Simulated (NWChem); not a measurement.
C$_{4}$H$_{5}$F; SMILES C1=C[C@@H](C1)F

```xyz
10

F      0.0307     1.6997     0.2433
C      0.0319     0.5124    -0.4374
C      1.0429    -0.5195    -0.0161
C      0.0990    -1.4377     0.2411
C     -1.0615    -0.5072    -0.0193
H      0.0347     0.7429    -1.5180
H      2.1353    -0.5206    -0.0003
H      0.1387    -2.4979     0.5065
H     -1.7942    -0.8010    -0.7896
H     -1.5987    -0.1750     0.8826
```
Atoms are numbered in this order, from 1.

Results from NWChem. Geometry optimised at PBE0/def2-SVP; all other runs use it. 

| quantity | level | value |
|---|---|---|
| cavity-dispersion-structure term (kcal/mol) in water | PBE0/def2-SVP, SMD | 2.8 |
| vertical, lowest state with f > 0.02, singlet (eV) | B3LYP/def2-SVPD, TDA | [?] |
| isotropic polarisability (bohr³), static | B3LYP/def2-SVPD | 46.5 |
| −ε(HOMO) (eV) | B3LYP/def2-SVP | [?] |
| dipole (D) | PBE0/def2-SVP | 1.77 |
| highest harmonic frequency (cm⁻¹) | PBE0/def2-SVP | [?] |

Q: Fill in the missing entries.

A: 
- vertical, lowest state with f > 0.02, singlet (eV), value: 7.01
- −ε(HOMO) (eV), value: 7.41
- highest harmonic frequency (cm⁻¹), value: 3247
